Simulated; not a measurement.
H$_{2}$Cl$_{2}$NTi, doublet, geometry from GFN2-xTB (such geometries of metal compounds can be far from the true shape) (the multiplicity is a formal guess). Base run: HF/def2-SVP run with an electronic-structure code.

Input for the program:
Input for the program:
```yaml
crystal:
  periodic: [false, false, false]
  atoms:
    - {symbol: Ti, position_ang: [0.25327371, -0.08235133, 0.18967728]}
    - {symbol: Cl, position_ang: [-1.19032260, -1.49863929, -0.46810774]}
    - {symbol: Cl, position_ang: [-0.07407923, 1.90975647, -0.47880577]}
    - {symbol: N, position_ang: [1.66559035, -0.54156265, 1.24736453]}
    - {symbol: H, position_ang: [2.38841877, 0.09029330, 1.59407986]}
    - {symbol: H, position_ang: [1.87525834, -1.47661754, 1.59899797]}
basis:
  gaussian:
    orbitals: def2-SVP
hamiltonian:
  xc: hf
magnetization: {spin_polarized: true, initial_magnetization: 1}
```

Variants of this job, named by their change:

```tsv
change	basis functions	E (Eh)	core-seconds (rough)
base	91	-1822.76180	10
basis = STO-3G	43	-1804.08861	0.5
basis = pcseg-0	(withheld)	(withheld)	6
basis = 6-31G	68	-1823.05348	7
basis = 3-21G	68	(withheld)	6
basis = def2-SV(P)	78	-1822.73569	7
basis = pcseg-1	91	-1822.98994	9
basis = pc-1	91	-1823.09418	10
basis = 6-31G*	(withheld)	(withheld)	10
basis = cc-pVDZ	103	-1823.23981	10
basis = def2-SVPD	124	-1822.78832	20
basis = aug-cc-pVDZ	154	-1823.25248	30
basis = aug-cc-pVTZ	(withheld)	(withheld)	200
```

Complete the blanks.


- basis = pcseg-0, basis functions: 63
- basis = pcseg-0, E (Eh): -1820.15239
- basis = 3-21G, E (Eh): -1814.41368
- basis = 6-31G*, basis functions: 93
- basis = 6-31G*, E (Eh): -1823.09933
- basis = aug-cc-pVTZ, basis functions: 285
- basis = aug-cc-pVTZ, E (Eh): -1823.29573

Totals compare only among sets that treat the same electrons; sets with core potentials leave the core out.
